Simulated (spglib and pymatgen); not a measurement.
An unreduced description of a crystal follows.

```
Cu3Sn
1.0
   -4.32369    -5.43252     0.00000
   -4.32369     0.00000     0.00000
    0.00000     5.43252    -4.76457
Cu Sn
6 2
Direct
  0.79961   0.62853   0.53388
  0.69761   0.23053   0.93188
  0.59332   0.83482   0.07707
  0.09228   0.33586   0.07707
  0.90390   0.02424   0.38869
  0.40494   0.52320   0.38869
  0.15743   0.77071   0.89170
  0.33979   0.08835   0.57406
```

Q: What is the symmetry of this crystal? Give space group, standard cell and sites.

A: Orthorhombic, point group mmm, Pearson symbol oP8; the primitive cell holds 8 atoms. Sites, in one of the equivalent choices of origin:

Space group Pmmn, origin choice 1 (No. 59); a = 4.3237 Å, b = 5.4325 Å, c = 4.7646 Å, α = β = γ = 90.00°

```json
[
 {"atom": "Cu", "site": "2b", "symmetry": "mm2", "x": "0.5000", "y": "0.0000", "z": "0.3010"},
 {"atom": "Cu", "site": "4e", "symmetry": "m..", "x": "0.0000", "y": "0.2495", "z": "0.1558"},
 {"atom": "Sn", "site": "2a", "symmetry": "mm2", "x": "0.0000", "y": "0.0000", "z": "0.6588"}
]
```

Structure: Materials Project mp-581786, relaxed with DFT. (spglib and pymatgen; tolerance 0.01 Å.)
